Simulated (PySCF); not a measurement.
Nb(S)(Cl)2(Me) (CH3Cl2NbS), SMILES [Nb]([Cl])([CH3])(=[S])[Cl], multiplicity 1. Atoms are numbered in the order given.

```xyz
8

Nb    -0.1002    -0.0220     0.0000
S      0.6958    -2.0064     0.0000
Cl     0.4089     1.0666     1.9578
Cl     0.4089     1.0666    -1.9578
C     -2.2029    -0.3459     0.0000
H     -2.5052    -0.9139    -0.8957
H     -2.6966     0.6429     0.0000
H     -2.5052    -0.9139     0.8957
```
Charge 0, spin multiplicity 1.

Coordinates come from a B3LYP-D3(BJ)/def2-SVP optimisation. The multiplicity is an assumed one; no other spin state was optimised. The structure was generated by enumeration; whether it is a known compound was not checked. The def2 effective core potentials stand for the cores of Nb; spin–orbit coupling is left out.

All values below come from PBE/def2-TZVP (PySCF).

Symmetry labels are those of the subgroup Cs that the program uses (full group Cs).

Q: List the valence orbital energies around the gap with their symmetry. (An estimate is asked for; the answer gives what the named calculation found.)

A: 
| orbital | symmetry | energy (eV) |
|---|---|---|
| HOMO−7 | A' | -9.02 |
| HOMO−6 | A" | -8.87 |
| HOMO−5 | A' | -8.79 |
| HOMO−4 | A" | -8.42 |
| HOMO−3 | A' | -7.82 |
| HOMO−2 | A' | -7.78 |
| HOMO−1 | A' | -7.14 |
| HOMO | A" | -7.00 |
| LUMO | A" | -3.93 |
| LUMO+1 | A' | -3.66 |
| LUMO+2 | A" | -2.70 |
| LUMO+3 | A' | -2.53 |
